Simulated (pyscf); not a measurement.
Single points on ωB97X-D3(BJ)/def2-SVP structures (PySCF, gas phase). MP2 and CC: frozen core, UHF for open shells. ΔMP2 is the change of the MP2 total energy from the triple- to the quadruple-zeta basis.

SMILES: C[CH2][AlH2]
```xyz
10

C     -1.1790     0.7056    -2.5225
C     -0.8826     0.8735    -1.0247
Al     1.0088     0.9503    -0.5095
H     -2.2608     0.6630    -2.7342
H     -0.7643     1.5385    -3.1145
H     -0.7319    -0.2191    -2.9241
H     -1.3511     0.0535    -0.4455
H     -1.3744     1.7858    -0.6339
H      1.4077     1.1526     1.0180
H      2.1599     0.8095    -1.6005
```

How much does it cost (ΔH, 298 K, CCSD(T)/def2-TZVPP + ΔMP2(QZVPP)) to split H₃C–CH₂–AlH₂ at its Al–C bond into •H₂C–CH₃ + AlH₂•?

Al–C to •H₂C–CH₃ + AlH₂•: 76.2 kcal/mol. The radicals are drawn with the spin at the cut bond; how far it spreads was not checked. Other isomers of •H₂C–CH₃ were not searched in full and may lie lower. The CCSD(T) − MP2 part came from the unnamed code, without density fitting, on the same reference.
